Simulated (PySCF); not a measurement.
Vertical excitations of a molecule C3H5NOSi from TDDFT-CAM-B3LYP/def2-SVPD (PySCF 2.14.0), as energy in eV (oscillator strength): 3.63 (0.001), 4.83 (0.042), 5.52 (0.009), 6.91 (0.015), 7.02 (0.003), 7.25 (0.020), 7.34 (0.075), 7.46 (0.016), 7.51 (0.004), 7.72 (0.008). Lowest triplet (TDA): 3.01 eV. Geometry optimised at B3LYP-D3(BJ)/def2-SVP. One conformer was computed; it need not be the lowest.

**Question.** Which molecule gave these data?
(A) C=C=C1N[SiH2]O1
(B) C1=CO[SiH2]C=N1
(C) O[Si@@H]1C=CC=N1
(D) N#CCC(=O)[SiH3]

**Answer.** C, O[Si@@H]1C=CC=N1
